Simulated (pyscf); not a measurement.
Single points on ωB97X-D3(BJ)/def2-SVP structures (PySCF, gas phase).

### Question
How much does it cost (ΔH, 298 K, ωB97M-D3(BJ)/def2-TZVP) to split HO–SiH(F)–O–SiH₃ (SMILES O[SiH](F)O[SiH3]) at its O–Si bond into •O–SiH(OH)–F + SiH₃•?

### Answer
O–Si to •O–SiH(OH)–F + SiH₃•: 548.5 kJ/mol. The 7 functionals that were run give +516.7 (PBE) to +553.4 kJ/mol (M06-2X). •O–SiH(OH)–F lies 96.8 kJ/mol over its isomer HO–Si•(OH)–F, and others may lie lower still (electronic energy, ωB97M-D3(BJ)).
